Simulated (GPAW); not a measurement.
Parameter sweep on Zn (P6_3/mmc, 2 atoms in the cell)

```
CELL_PARAMETERS angstrom
      2.60469     0.00000     0.00000
     -1.30234     2.25572     0.00000
      0.00000     0.00000     4.85513
ATOMIC_POSITIONS crystal
  Zn 0.33333 0.66667 0.25000
  Zn 0.66667 0.33333 0.75000
```

Base run A: GPAW 25.7.0 with PBE, GPAW PAW datasets PBE (gpaw-data 1.0.1), self-consistent single point.

Its settings: mode = pw; ecut = 850 eV; xc = PBE; kpts = 16 16 8; mesh shift (steps) = 0 0 0; occupations.name = methfessel-paxton; occupations.width = 0.1 eV; occupations.order = 0; nbands = -10; convergence.forces = 0.001 eV/Å; symmetry.symmorphic = false; symmetry.tolerance = 0.0005; maxiter = 150.

The starting cell comes from a database of computed structures (which also holds hypothetical and non-ambient phases and stackings), without a prior relaxation at this level. Its lattice was rescaled by a random factor within 2.5 % of one. In the base run, with a pressure of about 5 GPa the cell is away from its equilibrium volume at this level.

ΔF is the free energy per atom less that of run A. 

| run | occupations.width | ΔF (meV/atom) | pressure (GPa) | TS (meV/atom) |
|---|---|---|---|---|
| A | 0.1 eV | 0.00 | 4.98 | 0.3 |
| B | 0.002 eV | 0.16 | 4.96 | 0.0 |
| C | 0.01 eV | 0.15 | 4.96 | 0.0 |
| D | 0.025 eV | 0.13 | 4.96 | 0.0 |
| E | 0.05 eV | 0.10 | 4.96 | 0.1 |
| F | 0.15 eV | -0.21 | 4.99 | 0.9 |
| G | 0.2 eV | -0.61 | 5.00 | 2.0 |
| H | 0.3 eV | -2.1 | 5.03 | 6.0 |
| I | 0.5 eV | -8.5 | 5.18 | 22.4 |
| J | 0.8 eV | -28.4 | 5.57 | 70.7 |

Run J against A: The free energy falls by 28.4 meV/atom and the pressure goes from 4.98 to 5.57 GPa.

Run H against A: The free energy falls by 2.1 meV/atom and the pressure stays near 5.03 GPa while the zz stress (positive for compression) goes from 2.75 to 3.05 GPa.

Run I against A: The free energy falls by 8.5 meV/atom and the pressure goes from 4.98 to 5.18 GPa.
